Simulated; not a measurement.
A run for the program: R-CCSD(T)/cc-pVTZ on CHF3 (SMILES FC(F)F), a point of a bond scan (R = 1.090 Å).

Input for the program:
```yaml
crystal:
  periodic: [false, false, false]
  atoms:
    - {symbol: F, position_ang: [1.11385345, -0.58534346, -0.10253967]}
    - {symbol: C, position_ang: [0.00642121, 0.02741019, 0.33826931]}
    - {symbol: F, position_ang: [-1.05857462, -0.68586080, -0.05315646]}
    - {symbol: F, position_ang: [-0.06256475, 1.24010295, -0.22812539]}
    - {symbol: H, position_ang: [0.02704591, 0.11545069, 1.42477780]}
basis:
  gaussian:
    orbitals: cc-pVTZ
    pivot_positions_ang: [[1.11385345, -0.58534346, -0.10253967], [0.00642121, 0.02741019, 0.33826931], [-1.05857462, -0.68586080, -0.05315646], [-0.06256475, 1.24010295, -0.22812539], [0.02704591, 0.11545069, 1.42477780]]
magnetization: {spin_polarized: false}
correlation: {method: ccsd_t, electrons: outside_noble_gas}
scf: {lower_state_search: off}
output: {orbitals: {seedname: ./end}}
```

**Question.** Predict the final total energy.

**Answer.** -337.8519 hartree (reference determinant -336.9052, T1 diagnostic 0.011).

**Question.** How many basis functions does it have, and what does it roughly cost on one machine?

**Answer.** 134 functions; about 20 core-seconds (a rough figure).
